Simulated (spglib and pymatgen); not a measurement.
K2LiBiCl6: a form to analyse

A powder of K2LiBiCl6 is cubic.

Simulated powder pattern, Cu Kα, λ = 1.54184 Å (kinematic, ideal powder, no thermal factors, no anomalous dispersion; the 18 strongest lines at most, above 1 %, up to 2θ = 90°):

```tsv
2θ (°)	I/Imax (%)
14.54	100
16.81	63
23.86	66
28.05	76
33.99	71
37.15	41
38.15	33
41.95	31
44.63	27
48.83	48
51.23	27
52.01	17
55.05	15
60.83	16
62.91	15
66.30	17
68.29	21
81.63	20
```

### Question
What lattice and cell parameters give these lines?

### Answer
With 1/d² = (h² + k² + l²)/a², the values of sin²θ stand in the ratios 3 : 4 : 8 : 11 : 16 : 19 : 20 : 24 : 27 : 32 : 35 : 36 : 40 : 48 : 51 : 56 : 59 : 80. Centring F, a = 10.5498 Å, b = 10.5498 Å, c = 10.5498 Å, α = 90.00°, β = 90.00°, γ = 90.00°. Lines: 14.54° (111), 16.81° (200), 23.86° (220), 28.05° (311), 33.99° (400), 37.15° (331), 38.15° (420), 41.95° (422), 44.63° (511)+(333), 48.83° (440), 51.23° (531), 52.01° (442)+(600), 55.05° (620), 60.83° (444), 62.91° (711)+(551), 66.30° (642), 68.29° (731)+(553), 81.63° (840). The structure behind the pattern has space group Fm-3m (No. 225); the lines alone need not fix it.

Structure: Materials Project mp-1110869, relaxed with DFT. (spglib and pymatgen; tolerance 0.01 Å.)
